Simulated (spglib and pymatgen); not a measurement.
```
ErB2Rh2C
1.0
   -1.89413     1.89413     5.17095
    1.89413    -1.89413     5.17095
    1.89413     1.89413    -5.17095
Er B Rh C
1 2 2 1
Direct
  0.00000   0.00000   0.00000
  0.35562   0.35562   0.00000
  0.64438   0.64438   0.00000
  0.25000   0.75000   0.50000
  0.75000   0.25000   0.50000
  0.50000   0.50000   0.00000
```

Compute the reciprocal basis b1, b2, b3 (a_i·b_j = 2π δ_ij).

rows in 1/Å:
```
0.0000  1.6586  0.6075
1.6586  0.0000  0.6075
1.6586  1.6586  0.0000
```

Zone volume 3.343 Å⁻³.

Reduce the Γ-centred 12×12×12 Monkhorst–Pack mesh by symmetry and time reversal: how many points are left?

163 of 1728.

Which high-symmetry points and path would a band plot use?

One answer among several that fit: the path of Hinuma et al. (seekpath, lattice type tI2): Γ–X, X–P, P–N, N–Γ, Γ–M, M–S, S_0–Γ, X–R, G–M.

```json
[
 {"point": "Γ", "k1": "0.0000", "k2": "0.0000", "k3": "0.0000"},
 {"point": "X", "k1": "0.0000", "k2": "0.0000", "k3": "0.5000"},
 {"point": "P", "k1": "0.2500", "k2": "0.2500", "k3": "0.2500"},
 {"point": "N", "k1": "0.0000", "k2": "0.5000", "k3": "0.0000"},
 {"point": "M", "k1": "0.5000", "k2": "0.5000", "k3": "-0.5000"},
 {"point": "S", "k1": "0.2835", "k2": "0.7165", "k3": "-0.2835"},
 {"point": "S_0", "k1": "-0.2835", "k2": "0.2835", "k3": "0.2835"},
 {"point": "R", "k1": "-0.0671", "k2": "0.0671", "k3": "0.5000"},
 {"point": "G", "k1": "0.5000", "k2": "0.5000", "k3": "-0.0671"}
]
```

Coordinates from mp-6982 of the Materials Project (computed, not measured). Analysis: spglib and pymatgen, 0.01 Å.
